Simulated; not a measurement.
# 1T-CaClI monolayer in a perpendicular field

Aim: how the 1T-CaClI monolayer screens a field along its normal, and what the field does to its bands. A positive field points along +c.

Calculated with an electronic-structure code; plane-wave DFT, PBE-D3(BJ), built-in PAW, in the first sound run; inputs show where later runs differ.

## 1. Set-up

The cell holds 3 atoms: 1 I, 1 Ca and 1 Cl. Cell: a = 4.156 Å, b = 4.156 Å, c = 21.198 Å, α = 90.0°, β = 90.0°, γ = 120.0°. Vacuum lies along c.

## 2. Relaxing the slab

The starting cell is a guess, so the in-plane lattice and the atoms are relaxed first, with the slab cut off from its images along the normal. The program lengthens the vector along the normal by itself, so c and the volume that it reports differ from the typed ones.

Contents of input.yaml:

```yaml
crystal:
  lattice:
    - [4.156226, 0.0, 0.0]
    - [-2.078113, 3.5993972999, 0.0]
    - [0.0, 0.0, 21.1977508458]
  atoms:
    - { symbol: I, position: [0.6666666667, 0.3333333333, 0.4245733458] }
    - { symbol: Ca, position: [0.0, 0.0, 0.5158130562] }
    - { symbol: Cl, position: [0.3333333333, 0.6666666667, 0.5754266542] }
  periodic: [true, true, false]
kpoints:
  mp_grid: { grid: [12, 12, 1] }
hamiltonian:
  xc: pbe
  dispersion: d3bj
scf:
  occupations: { method: fermi_dirac, width: 0.05 }
  convergence: { dr2_threshold: 1.0e-09 }
relax:
  f_tol: 0.004
  max_steps: 90
  cell: {}
output:
  write_potential: true
  write_density: true
  volumetric_format: npy
```

Command:

```sh
$ dft run input.yaml --threads 2 --pin off --max-ram 3072MiB --backend cpu --events-out ev --progress --plain --runs-dir out
```

Numbers of over 12 decimals in the logs are rounded to 6 here.

Output:

```text
Warning: crystal.periodic: the lattice vector that does not repeat stood 0.000° off the slab's normal, 21.198 Å along it as the deck builds it. The run solves the slab on a vector along the normal, 30.196 Å long, with every atom where it was (on the deck's vector they left 18.00 Å outside them, and the widest stretch free of ions among them is 1.93 Å). A fractional position that the run reports is one of the run's ce [...]
Warning: relax.cell: scf.convergence.dr2_threshold = 1e-9 eV is looser than the 1.72234997947e-10 eV advised for a relaxation that steers and ends on the stress (1e-10 eV for each atom of the cell: 3, times the square of relax.cell.stress_2d_tol = 0.05 N/m over 13.2 Å (the atoms' height at the walk's start and 5 Å past either face), 3.789e-2 GPa, over a crystal's default 0.05). What an SCF threshold leaves in a stress goes as its square root, and in the free energy as the threshold itself, and one threshold admits the most on a small cell: [figures from the program's tests cut] Set scf.convergence.dr2_threshold to 1.72234997947e-10 eV or tighter. [rest of the remark cut]
crystal.periodic: the lattice vector that does not repeat stood 0.000° off the slab's normal, 21.198 Å along it as the deck builds it. The run solves the slab on a vector along the normal, 30.196 Å long, with every atom where it was (on the deck's vector they left 18.00 Å outside them, and the widest stretch free of ions among them is 1.93 Å). A fractional position that the run reports is one of the run's cell, which [...]
Engine: dft, aarch64-unknown-linux-gnu
Pseudopotentials: kind: paw
Pseudopotential: I, paw, valence charge 17, recommended cutoff 420 eV (normal), I.paw
Pseudopotential: Ca, paw, valence charge 10, recommended cutoff 420 eV (normal), Ca.paw
Pseudopotential: Cl, paw, valence charge 7, recommended cutoff 420 eV (normal), Cl.paw
Functional definition: PBE
  parameter kappa = 0.804
  parameter beta = 0.066725
  exchange = pbe_x(kappa = kappa, mu = beta*pi^2/3)
  correlation = pbe_c(beta = beta)
Crystal: 3 atoms, lattice volume = 451.722 Å³
Basis set: ecut = 420 eV, 8711 PW (Γ), exchange–correlation on 60×60×432 points (8 copies of the dense FFT grid, shifted against one another)
Bands: 21, of which v1, the nominal top of the filled ones, is band 17 counted from 1 (16 counted from 0)
Symmetry: 6 space group operations
Space group: P3m1 (ITA 156), of the structure as read, at distance tolerance 7.7e-5 Å
k-points: 19 of 144 (time reversal used)
Non-local potential: I, projectors of the file, l = 0: 2, l = 1: 2, l = 2: 2, l = 3: 2
Non-local potential: Ca, projectors of the file, l = 0: 3, l = 1: 2, l = 2: 2
Non-local potential: Cl, projectors of the file, l = 0: 2, l = 1: 2, l = 2: 2
PAW form: soft (Blöchl's): semilocal exchange-correlation on the pseudo side does not see the compensation charge
PAW one-centre angular grid: I, 590 points (default); XC on 64 Gauss nodes
PAW one-centre angular grid: Ca, 110 points (default); XC on 64 Gauss nodes
PAW one-centre angular grid: Cl, 110 points (default); XC on 64 Gauss nodes
Initial density: superposition of atomic densities (neutral atoms: chi_scale 0, normalization atom), corrected by the library's trained network
Initial wavefunctions: pseudopotential atomic-orbital guess
Functional: x = pbe(κ = 0.804, μ = 0.219515), c = pbe(β = 0.066725)
SCF iter   1: F=—  HF=-10415.790083 eV  |F-HF|=—  |Δ(HF+E_count)|=         —  Δρ=4.10e-4  dr2=1.64e-3  ethr=1.77e-3  ⟨swp⟩=19.5  Hψ=4199  notcnv=0
preconditioner: auto → Resta (q_TF=auto, 1.773 Å⁻¹)  ε∞=1.6  [insulator: Δε(μ)=3.586 eV  Ē_g=8.356 eV  σ=0.050 eV  W_gap=1.00  n_scr=34 (ndim 8)  ℏωp=6.5 eV  f_vac=0.771  D(μ)=0.00/eV (n_scr^D=0)  ε∞_Penn≈1.6  vacuum switching on, ρ_ref=5.1e-3 e/Å³]
SCF iter   2: F=—  HF=-10415.791227 eV  |F-HF|=—  |Δ(HF+E_count)|=   1.14e-3  Δρ=2.28e-4  dr2=3.52e-4  ethr=4.81e-6  ⟨swp⟩=3.7  Hψ=1162  notcnv=0
SCF iter   3: F=—  HF=-10415.791432 eV  |F-HF|=—  |Δ(HF+E_count)|=   2.05e-4  Δρ=1.08e-4  dr2=1.40e-4  ethr=1.04e-6  ⟨swp⟩=3.3  Hψ=810  notcnv=0
SCF iter   4: F=—  HF=-10415.791460 eV  |F-HF|=—  |Δ(HF+E_count)|=   2.79e-5  Δρ=4.63e-5  dr2=1.30e-5  ethr=4.11e-7  ⟨swp⟩=2.7  Hψ=592  notcnv=0
SCF iter   5: F=—  HF=-10415.791480 eV  |F-HF|=—  |Δ(HF+E_count)|=   1.98e-5  Δρ=1.67e-5  dr2=3.09e-6  ethr=3.83e-8  ⟨swp⟩=3.3  Hψ=673  notcnv=0
SCF iter   6: F=—  HF=-10415.791379 eV  |F-HF|=—  |Δ(HF+E_count)|=   1.01e-4  Δρ=4.44e-6  dr2=7.17e-8  ethr=9.10e-9  ⟨swp⟩=2.5  Hψ=555  notcnv=0
SCF iter   7: F=—  HF=-10415.791379 eV  |F-HF|=—  |Δ(HF+E_count)|=   2.76e-7  Δρ=1.31e-6  dr2=7.76e-9  ethr=2.11e-10  ⟨swp⟩=3.5  Hψ=846  notcnv=0
SCF iter   8: F=-10415.791380 eV  HF=-10415.791380 eV  |F-HF|=3.02e-9  |Δ(HF+E_count)|=   7.54e-8  Δρ=3.05e-7  dr2=7.49e-10  ethr=2.94e-12  ⟨swp⟩=9.7  Hψ=3256  notcnv=0
SCF 1 converged in 8 iterations: F = -10415.791380 eV  dr2 = 7.49e-10
  greatest PAW one-centre occupation: 0.999 electrons in one spin orbital (limit 2), on the I atom at site 0 (counted from 0), in its partial waves of l = 2
relax step   1: F+E_penalty+E_count = -10415.79137951 eV  Δ(F+E_penalty+E_count) = +0.000e0 eV  max|allowed force component| = 3.448e-1 eV/Å  Δτ_max = 0.0000 Å  P = +1.219 N/m  Ω = 451.722 Å³  fix = [c, alpha, beta]  reactions: c +0.000 N/m  (8 SCF iters, accepted)
Crystal: 3 atoms, lattice volume = 459.630 Å³
Basis set: ecut = 420 eV, 8867 PW (Γ), exchange–correlation on 60×60×432 points (8 copies of the dense FFT grid, shifted against one another)
Initial density: handed on by an earlier stage of this run
Initial wavefunctions: those handed on with the density
iter 1 solved again at ethr=1.21e-4 eV; its pass at ethr=3.10e-3 eV (dr2=4.12e-2 eV) is discarded
SCF iter   1: F=—  HF=-10415.823518 eV  |F-HF|=—  |Δ(HF+E_count)|=         —  Δρ=1.30e-3  dr2=4.19e-2  ethr=1.21e-4  ⟨swp⟩=2.5  Hψ=3337  notcnv=0
preconditioner: auto → Resta (q_TF=auto, 1.768 Å⁻¹)  ε∞=1.6  [insulator: Δε(μ)=3.700 eV  Ē_g=8.320 eV  σ=0.050 eV  W_gap=1.00  n_scr=34 (ndim 8)  ℏωp=6.5 eV  f_vac=0.769  D(μ)=0.00/eV (n_scr^D=0)  ε∞_Penn≈1.6  vacuum switching on, ρ_ref=5.0e-3 e/Å³]
SCF iter   2: F=—  HF=-10415.811742 eV  |F-HF|=—  |Δ(HF+E_count)|=   1.18e-2  Δρ=7.52e-4  dr2=2.87e-3  ethr=1.21e-4  ⟨swp⟩=3.4  Hψ=767  notcnv=0
SCF iter   3: F=—  HF=-10415.811121 eV  |F-HF|=—  |Δ(HF+E_count)|=   6.21e-4  Δρ=2.84e-4  dr2=5.37e-4  ethr=8.43e-6  ⟨swp⟩=2.9  Hψ=817  notcnv=0
SCF iter   4: F=—  HF=-10415.811144 eV  |F-HF|=—  |Δ(HF+E_count)|=   2.36e-5  Δρ=1.58e-4  dr2=3.55e-4  ethr=1.58e-6  ⟨swp⟩=3.0  Hψ=711  notcnv=0
[...]
SCF iter   2: F=—  HF=-10415.820705 eV  |F-HF|=—  |Δ(HF+E_count)|=   1.21e-3  Δρ=3.33e-4  dr2=5.90e-4  ethr=1.42e-5  ⟨swp⟩=2.1  Hψ=567  notcnv=0
SCF iter   3: F=—  HF=-10415.820628 eV  |F-HF|=—  |Δ(HF+E_count)|=   7.71e-5  Δρ=1.36e-4  dr2=1.16e-4  ethr=1.74e-6  ⟨swp⟩=2.5  Hψ=593  notcnv=0
SCF iter   4: F=—  HF=-10415.820629 eV  |F-HF|=—  |Δ(HF+E_count)|=   5.53e-7  Δρ=7.05e-5  dr2=4.81e-5  ethr=3.42e-7  ⟨swp⟩=2.4  Hψ=598  notcnv=0
SCF iter   5: F=—  HF=-10415.820619 eV  |F-HF|=—  |Δ(HF+E_count)|=   9.56e-6  Δρ=2.38e-5  dr2=2.72e-6  ethr=1.42e-7  ⟨swp⟩=2.3  Hψ=530  notcnv=0
SCF iter   6: F=—  HF=-10415.820521 eV  |F-HF|=—  |Δ(HF+E_count)|=   9.80e-5  Δρ=4.61e-6  dr2=2.12e-7  ethr=8.01e-9  ⟨swp⟩=3.1  Hψ=744  notcnv=0
SCF iter   7: F=—  HF=-10415.820521 eV  |F-HF|=—  |Δ(HF+E_count)|=   4.97e-9  Δρ=1.13e-6  dr2=1.08e-8  ethr=6.23e-10  ⟨swp⟩=2.9  Hψ=713  notcnv=0
SCF iter   8: F=-10415.820521 eV  HF=-10415.820521 eV  |F-HF|=5.09e-10  |Δ(HF+E_count)|=   3.73e-9  Δρ=2.47e-7  dr2=2.30e-10  ethr=2.94e-12  ⟨swp⟩=10.2  Hψ=3326  notcnv=0
SCF 3 converged in 8 iterations: F = -10415.820521 eV  dr2 = 2.30e-10
relax step   3: F+E_penalty+E_count = -10415.82052116 eV  Δ(F+E_penalty+E_count) = -9.523e-3 eV  max|allowed force component| = 5.531e-2 eV/Å  Δτ_max = 0.0437 Å  P = +0.267 N/m  Ω = 464.669 Å³  energy of the carried Pulay correction = -1.557e-4 eV  fix = [c, alpha, beta]  reactions: c +0.000 N/m  (8 SCF iters, accepted)
[...]
relax step   4: F+E_penalty+E_count = -10415.82293747 eV  Δ(F+E_penalty+E_count) = -2.416e-3 eV  max|allowed force component| = 2.183e-2 eV/Å  Δτ_max = 0.0200 Å  P = +0.093 N/m  Ω = 470.669 Å³  energy of the carried Pulay correction = -2.264e-4 eV  fix = [c, alpha, beta]  reactions: c +0.000 N/m  (8 SCF iters, accepted)
[...]
relax step   5: F+E_penalty+E_count = -10415.82312645 eV  Δ(F+E_penalty+E_count) = -1.890e-4 eV  max|allowed force component| = 1.878e-2 eV/Å  Δτ_max = 0.0090 Å  P = +0.024 N/m  Ω = 473.338 Å³  energy of the carried Pulay correction = -2.575e-4 eV  fix = [c, alpha, beta]  reactions: c +0.000 N/m  (6 SCF iters, accepted)
[...]
relax step   6: F+E_penalty+E_count = -10415.82317406 eV  Δ(F+E_penalty+E_count) = -4.762e-5 eV  max|allowed force component| = 5.185e-4 eV/Å  Δτ_max = 0.0036 Å  P = -0.001 N/m  Ω = 473.323 Å³  energy of the carried Pulay correction = -2.573e-4 eV  fix = [c, alpha, beta]  reactions: c -0.000 N/m  (6 SCF iters, accepted)
Initial wavefunctions: pseudopotential atomic-orbital guess (no wavefunctions were taken with the density)
iter 1 solved again at ethr=2.49e-5 eV; its pass at ethr=3.10e-3 eV (dr2=8.46e-3 eV) is discarded
SCF iter   1: F=—  HF=-10415.810313 eV  |F-HF|=—  |Δ(HF+E_count)|=         —  Δρ=2.44e-4  dr2=7.58e-6  ethr=2.49e-5  ⟨swp⟩=4.5  Hψ=5178  notcnv=0
eigensolver tolerance schedule: the retry pair's looser diagonalisation over-reported the residual by 1115.17 of it (diagonalisation noise at an unbounded share of the residual, at the tolerance the schedule requests for it); recorded, not acted on — ethr = c·dr2/N_el stays at c = 1.0e-1
preconditioner: auto → Resta (q_TF=auto, 1.759 Å⁻¹)  ε∞=1.5  [insulator: Δε(μ)=3.882 eV  Ē_g=9.611 eV  σ=0.050 eV  W_gap=1.00  n_scr=46 (ndim 8)  ℏωp=6.8 eV  f_vac=0.771  D(μ)=0.00/eV (n_scr^D=0)  ε∞_Penn≈1.5  vacuum switching on, ρ_ref=6.7e-3 e/Å³]
SCF iter   2: F=—  HF=-10415.819103 eV  |F-HF|=—  |Δ(HF+E_count)|=   8.79e-3  Δρ=1.22e-4  dr2=2.30e-6  ethr=2.23e-8  ⟨swp⟩=4.4  Hψ=989  notcnv=0
SCF iter   3: F=—  HF=-10415.822517 eV  |F-HF|=—  |Δ(HF+E_count)|=   3.41e-3  Δρ=4.57e-5  dr2=9.00e-7  ethr=6.76e-9  ⟨swp⟩=3.7  Hψ=797  notcnv=0
SCF iter   4: F=—  HF=-10415.823353 eV  |F-HF|=—  |Δ(HF+E_count)|=   8.36e-4  Δρ=9.11e-6  dr2=8.50e-8  ethr=2.65e-9  ⟨swp⟩=3.7  Hψ=809  notcnv=0
SCF iter   5: F=—  HF=-10415.823416 eV  |F-HF|=—  |Δ(HF+E_count)|=   6.29e-5  Δρ=2.00e-6  dr2=8.97e-9  ethr=2.50e-10  ⟨swp⟩=3.7  Hψ=826  notcnv=0
SCF iter   6: F=-10415.823422 eV  HF=-10415.823422 eV  |F-HF|=4.14e-7  |Δ(HF+E_count)|=   6.12e-6  Δρ=4.00e-7  dr2=6.43e-10  ethr=2.94e-12  ⟨swp⟩=14.2  Hψ=3606  notcnv=0
SCF 7 converged in 6 iterations: F = -10415.823422 eV  dr2 = 6.43e-10
relax step   7: F+E_penalty+E_count = -10415.82342247 eV  Δ(F+E_penalty+E_count) = -2.484e-4 eV  max|allowed force component| = 5.154e-4 eV/Å  Δτ_max = 0.0000 Å  P = -0.002 N/m  Ω = 473.323 Å³  fix = [c, alpha, beta]  reactions: c -0.000 N/m  stress off target by 1.54e-3 N/m on what of the cell is left free  SCF on the basis re-selected at this cell (its energy is not comparable with the rows above)  (6 SCF iters)
basis re-selected at this cell: Δ(F+E_penalty+E_count) = -2.484e-4 eV, ΔP = -0.000 N/m vs the last step (what re-selecting the basis moved, of the pressure what is left beyond the Pulay correction that the steps carried, after the strain that the cell walked since its last selection, with what the two solves' SCF thresholds leave and, on support functions, any second-order correction that the steps lacked; it is no m [...]
WARN: The output density's exchange-correlation potential varies sharply where the density is thin. Do not read a vacuum level from v_tot or v_xc, or from such a field of the output density. On a cell that repeats whose density bears no net charge and no dipole along the vacuum's axis use v_es (v_loc + v_h of the components); under efield.dipole_correction with no amplitude use v_es + v_field, which holds any externa [...]
SCF converged after 6 iterations
Free energy (F): -10415.823422 eV
Harris-Foulkes:  -10415.823422 eV  (|F-HF|=4.14e-7)
Internal energy: -10415.823422 eV  (E = F + TS)
E sigma→0 (E₀):  -10415.823422 eV
Fermi energy:    -4.464865 eV
--- Per-component energies (eV) ---
  E_band       = -926.446138
  E_kinetic    = 628.220846
  E_local      = -42716.072347  (includes V_loc(G=0)·N_el)
  E_nonlocal   = 1.555384
  E_hartree    = 21030.766259
  E_xc         = -373.171675
  E_vxc        = -422.729846  (∫ρ·V_xc dr)
  E_paw        = -6334.470923  (= ΣΔE_a)
  E_vpaw       = -478.954187  (= ΣTr[D̂ρ^β])
  E_aug_tail   = 0.000077  (compensation charges beyond the density's cutoff)
  E_ewald      = 17347.898484
  E_disp       = -0.549528  (pairwise vdW)
  E_smearing   = -0.000000  (= −TS)
  E_closure    = -0.000000  (closes the sum)
  Σ components = -10415.823422   (vs F -10415.823422, Δ=0.00e0)
--- Forces (eV/Å), atoms counted from 1 ---
  atom   1  I      0.00000000     0.00000000    -0.00006082
  atom   2  Ca    -0.00000000    -0.00000000     0.00051499
  atom   3  Cl     0.00000000    -0.00000000    -0.00045534
  max |Σ_I F_I| component: 1.16e-6 eV/Å
--- 2D stress c σ (N/m, compression-positive) ---
       -0.001542       0.000000       0.000000
        0.000000      -0.001542      -0.000000
        0.000000      -0.000000      -0.000000
  P = ½ c Tr σ = -0.0015 N/m
--- Band table (eV; the first three rows and the last of 19) ---
  k-point 0: bands = [... 13 lower, -8.9086, -7.4603, -6.3964, -6.3964, -2.0193 (-2.0193°), -1.7546, -1.7546, -1.5994]
  k-point 1: bands = [... 13 lower, -8.9111, -7.4351, -6.5897, -6.4404, -1.9418 (-1.9418°), -1.7760 (-1.7760°), -1.6799, -1.4954]
  k-point 2: bands = [... 13 lower, -8.9183, -7.4114, -7.0198, -6.5541, -2.0487, -1.5570, -1.4839, -1.3225]
  k-point 18: bands = [... 13 lower, -8.9209, -7.8684, -7.8524, -7.3620, -1.6090, -1.4424, -1.1541, -0.5162]
  ° read free of the cell's end (the report's vacuum.weakly_bound_levels)
--- Relaxed structure (6 steps of the walk, 6 accepted, 1 SCFs on fresh bases) ---
  F+E_penalty+E_count = -10415.82342247 eV   max|allowed force component| = 5.154e-4 eV/Å   (the final SCF, on the basis selected at the relaxed cell)
  cell:  # Å, volume = 473.3233 Å³
    - [4.254441, 0.0, 0]
    - [-2.127221, 3.684454, 0]
    - [0, 0, 30.195502]
  atoms:
    - { symbol: I, position: [0.666667, 0.333333, 0.298508] }
    - { symbol: Ca, position: [-9.59771719972207e-19, 0, 0.361217] }
    - { symbol: Cl, position: [0.333333, 0.666667, 0.404401] }
```

It took 3.2 min on 2 threads of Arm Neoverse N1, shared host; peak memory 0.66 GiB.

The steps of the relaxation:

| step | energy less that of the first step (eV) | largest force component (eV/Å) | volume (Å³) |
| --- | --- | --- | --- |
| 1 | 0.0000 | 0.3448 | 451.72 |
| 2 | -0.0196 | 0.2072 | 459.63 |
| 3 | -0.0291 | 0.0553 | 464.67 |
| 4 | -0.0316 | 0.0218 | 470.67 |
| 5 | -0.0317 | 0.0188 | 473.34 |
| 6 | -0.0318 | 0.0005 | 473.32 |
| 7* | -0.0320 | 0.0005 | 473.32 |

Relaxation steps marked * repeat the geometry before them on a plane-wave basis chosen anew for their cell, so energy and pressure can jump there.

Forces are held to the 6 operations that the run works with; a distortion that breaks them can't arise in this run.

| cell as run | before | after | change |
| --- | --- | --- | --- |
| a (Å) | 4.156 | 4.254 | +2.4 % |
| b (Å) | 4.156 | 4.254 | +2.4 % |

The atoms that moved most (Å, along periodic axes as changes of fractional coordinates times the final cell, across vacuum about the mean position):

| atom | dx | dy | dz | length |
| --- | --- | --- | --- | --- |
| Ca2 | 0.000 | 0.000 | -0.027 | 0.027 |
| I1 | 0.000 | 0.000 | 0.014 | 0.014 |
| Cl3 | 0.000 | 0.000 | 0.013 | 0.013 |

Final coordinates:

```
I Ca Cl
1.0
     4.25444    0.00000    0.00000
    -2.12722    3.68445    0.00000
     0.00000    0.00000   30.19550
I Ca Cl
1 1 1
Direct
  0.66667 0.33333 0.29851
  0.00000 0.00000 0.36122
  0.33333 0.66667 0.40440
```

This step gave:

```yaml
gap_on_the_k_mesh: 3.881 eV
```

The lattice constant a goes from 4.156 to 4.254 Å.

(Part 1 of 3 ends here.)

[Logs are printed without paths, hosts, clocks, repeated set-up lines and the standing remarks that a program may print on its own settings, such as how far it seeks lower states.]

[Hosts, paths, dates, database ids (printed as entryN), source tags and the programs' standing remarks are cut or masked in the printed files.]

[Maps of the electrostatic potential energy from the program leave out the sawtooth potential of an applied field or a dipole correction, so their vacuum need not be flat; planar profiles and work functions include it.]
